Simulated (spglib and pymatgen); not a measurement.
An unreduced description of a crystal follows.

```yaml
crystal:
  lattice:
    - [-5.36989, 6.61201, -4.64253]
    - [-2.58202, -1.18776, 21.56562]
    - [3.34713, 2.52278, -0.27852]
  atoms:
    - { symbol: Ba, position: [0.50164, 0.35518, 0.55398] }
    - { symbol: Ba, position: [0.90084, 0.17838, 0.37718] }
    - { symbol: Ba, position: [0.45194, 0.03858, 0.23738] }
    - { symbol: Ba, position: [0.04194, 0.53858, 0.73738] }
    - { symbol: Ba, position: [0.62124, 0.89878, 0.09758] }
    - { symbol: Ba, position: [0.22484, 0.85518, 0.55398] }
    - { symbol: Ba, position: [0.86844, 0.72198, 0.92078] }
    - { symbol: Ba, position: [0.47204, 0.67838, 0.37718] }
    - { symbol: Ba, position: [0.59164, 0.22198, 0.92078] }
    - { symbol: Ba, position: [0.64134, 0.53858, 0.23738] }
    - { symbol: Ba, position: [0.05134, 0.03858, 0.73738] }
    - { symbol: Ba, position: [0.19244, 0.39878, 0.09758] }
    - { symbol: Ge, position: [0.24894, 0.73118, 0.92998] }
    - { symbol: Ge, position: [0.84434, 0.84598, 0.54478] }
    - { symbol: Ge, position: [0.86374, 0.34598, 0.54478] }
    - { symbol: Ge, position: [0.27464, 0.17118, 0.36998] }
    - { symbol: Ge, position: [0.08384, 0.67118, 0.36998] }
    - { symbol: Ge, position: [0.81864, 0.40598, 0.10478] }
    - { symbol: Ge, position: [0.22954, 0.23118, 0.92998] }
    - { symbol: Ge, position: [0.70644, 0.03858, 0.73738] }
    - { symbol: Ge, position: [0.38684, 0.53858, 0.73738] }
    - { symbol: Ge, position: [0.00944, 0.90598, 0.10478] }
    - { symbol: N, position: [0.42404, 0.45868, 0.65748] }
    - { symbol: N, position: [0.58384, 0.61848, 0.81728] }
    - { symbol: N, position: [0.66924, 0.11848, 0.81728] }
    - { symbol: N, position: [0.50944, 0.95868, 0.65748] }
```

Problem. Determine the space group and list the independent atoms.

Solution. Orthorhombic, point group mmm, Pearson symbol oP26; the primitive cell holds 26 atoms. Sites, in one of the equivalent choices of origin:

Space group Pmmn, origin choice 1 (No. 59); a = 4.2006 Å, b = 19.0105 Å, c = 9.7009 Å, α = 90.00°, β = 90.00°, γ = 90.00°

```tsv
atom	site	symmetry	x	y	z
Ba	2a	mm2	0.0000	0.0000	0.7547
Ba	4e	m..	0.0000	0.1834	0.1116
Ba	4e	m..	0.0000	0.3602	0.5356
Ba	2b	mm2	0.5000	0.0000	0.1553
Ge	4e	m..	0.0000	0.1926	0.7403
Ge	4e	m..	0.0000	0.3674	0.1546
Ge	2a	mm2	0.0000	0.0000	0.4098
N	4e	m..	0.0000	0.0799	0.2927
```

The structure is the DFT-relaxed one (GGA, GGA+U or r2SCAN) of Materials Project entry mp-601322. (spglib and pymatgen; tolerance 0.01 Å.)
